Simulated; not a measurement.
A set of related cells and their density of states at the Fermi level.

Cell A: a slab of Ti2AlC (P6₃/mmc) cut along (0001), 8 atoms, hexagonal cell of 3.07 Å (8.1 Å²), symmetry P3m1 within 0.02 Å, 11.4 Å thick under 16 Å of vacuum, in-plane vectors held at the crystal's; planes from bottom to top: (Al | Ti | C | Ti) × 2, its two faces unlike (dipole correction applied); all atoms within 0.5 Å of the crystal's sites, in a cell too small to show a reconstruction; the host is a cell whose start was taken from, or built on, an entry of a structure database, and that this text hasn't matched to a measured one; spin state with PBE: run without spin, k-point mesh 14×14×1.
```xyz
8
Lattice="3.0655 0.0000 0.0000 1.5327 2.6548 0.0000 0.0000 0.0000 27.4640" Properties=species:S:1:pos:R:3 pbc="T T T"
Ti     1.5327     0.8849    19.4374
Ti     3.0655     1.7698    17.1531
Ti     3.0655     1.7698    12.5744
Ti     1.5327     0.8849    10.2756
Al     1.5327     0.8849    14.8718
Al     3.0655     1.7698     8.0354
C      0.0000     0.0000    18.3249
C      0.0000     0.0000    11.4373
```

Cell B: a slab of Ti2AlC (P6₃/mmc) cut along (0001), 16 atoms, hexagonal cell of 3.07 Å (8.1 Å²), symmetry P3m1 within 0.02 Å, 25.2 Å thick under 16 Å of vacuum, in-plane vectors held at the crystal's; planes from bottom to top: (Al | Ti | C | Ti) × 4, its two faces unlike (dipole correction applied); all atoms within 0.5 Å of the crystal's sites, in a cell too small to show a reconstruction; the host is a cell whose start was taken from, or built on, an entry of a structure database, and that this text hasn't matched to a measured one; spin state with PBE: run without spin, k-point mesh 14×14×1.
```yaml
crystal:
  lattice:
    - [3.06547, 0.00000, 0.00000]
    - [1.53273, 2.65477, 0.00000]
    - [0.00000, 0.00000, 41.20973]
  atoms:
    - { symbol: Ti, position: [0.33333, 0.33333, 0.47199] }
    - { symbol: Ti, position: [0.66667, 0.66667, 0.41638] }
    - { symbol: Ti, position: [0.66667, 0.66667, 0.30510] }
    - { symbol: Ti, position: [0.33333, 0.33333, 0.24930] }
    - { symbol: Al, position: [0.33333, 0.33333, 0.36082] }
    - { symbol: Al, position: [0.66667, 0.66667, 0.19497] }
    - { symbol: C, position: [0.00000, 0.00000, 0.44419] }
    - { symbol: C, position: [0.00000, 0.00000, 0.27750] }
    - { symbol: Ti, position: [0.33333, 0.33333, 0.80538] }
    - { symbol: Ti, position: [0.66667, 0.66667, 0.74997] }
    - { symbol: Ti, position: [0.66667, 0.66667, 0.63887] }
    - { symbol: Ti, position: [0.33333, 0.33333, 0.58328] }
    - { symbol: Al, position: [0.33333, 0.33333, 0.69454] }
    - { symbol: Al, position: [0.66667, 0.66667, 0.52763] }
    - { symbol: C, position: [0.00000, 0.00000, 0.77839] }
    - { symbol: C, position: [0.00000, 0.00000, 0.61107] }
```

Cell C: a slab of Ti2AlC (P6₃/mmc) cut along (0001), 24 atoms, hexagonal cell of 3.07 Å (8.1 Å²), symmetry P3m1 within 0.02 Å, 38.9 Å thick under 16 Å of vacuum, in-plane vectors held at the crystal's; planes from bottom to top: (Al | Ti | C | Ti) × 6, its two faces unlike (dipole correction applied); all atoms within 0.5 Å of the crystal's sites, in a cell too small to show a reconstruction; the host is a cell whose start was taken from, or built on, an entry of a structure database, and that this text hasn't matched to a measured one; spin state with PBE: run without spin, k-point mesh 14×14×1.
```yaml
crystal:
  lattice:
    - [3.06547, 0.00000, 0.00000]
    - [1.53273, 2.65477, 0.00000]
    - [0.00000, 0.00000, 54.95541]
  atoms:
    - { symbol: Ti, position: [0.33333, 0.33333, 0.35387] }
    - { symbol: Ti, position: [0.66667, 0.66667, 0.31216] }
    - { symbol: Ti, position: [0.66667, 0.66667, 0.22872] }
    - { symbol: Ti, position: [0.33333, 0.33333, 0.18688] }
    - { symbol: Al, position: [0.33333, 0.33333, 0.27049] }
    - { symbol: Al, position: [0.66667, 0.66667, 0.14613] }
    - { symbol: C, position: [0.00000, 0.00000, 0.33302] }
    - { symbol: C, position: [0.00000, 0.00000, 0.20801] }
    - { symbol: Ti, position: [0.33333, 0.33333, 0.60415] }
    - { symbol: Ti, position: [0.66667, 0.66667, 0.56246] }
    - { symbol: Ti, position: [0.66667, 0.66667, 0.47901] }
    - { symbol: Ti, position: [0.33333, 0.33333, 0.43731] }
    - { symbol: Al, position: [0.33333, 0.33333, 0.52073] }
    - { symbol: Al, position: [0.66667, 0.66667, 0.39558] }
    - { symbol: C, position: [0.00000, 0.00000, 0.58331] }
    - { symbol: C, position: [0.00000, 0.00000, 0.45816] }
    - { symbol: Ti, position: [0.33333, 0.33333, 0.85417] }
    - { symbol: Ti, position: [0.66667, 0.66667, 0.81262] }
    - { symbol: Ti, position: [0.66667, 0.66667, 0.72931] }
    - { symbol: Ti, position: [0.33333, 0.33333, 0.68762] }
    - { symbol: Al, position: [0.33333, 0.33333, 0.77104] }
    - { symbol: Al, position: [0.66667, 0.66667, 0.64588] }
    - { symbol: C, position: [0.00000, 0.00000, 0.83393] }
    - { symbol: C, position: [0.00000, 0.00000, 0.70846] }
```

Plane-wave PAW calculations with the program, its PAW set soft_1, cutoff 500 eV. The structures are at rest with PBE, within the held lattices; other levels are single points on them. Neutral cells; Fermi-Dirac smearing of at most 0.10 eV in the solids, energies taken to zero width. The lattices are those relaxed with PBE, so at other levels the solids can be strained. Larger cells are relaxed from a start prepared with the learned potential CHGNet, on a coarser mesh till forces fall under 0.03 eV/Å, which some starts already meet. No structure search was made; lower ones may exist. Values are for these cell sizes. A dispersion term ran beside these levels; it doesn't touch the electrons. Both spins, broadened by a Gaussian of 0.2 eV on the run's mesh.

**Question.** What does r2SCAN give for the density of states at the Fermi level of each cell (states/eV per atom)?

**Answer.** 
```tsv
system	r2SCAN
A	0.57
B	0.45
C	0.41
```

With r2SCAN the value is lowest for C and highest for A.
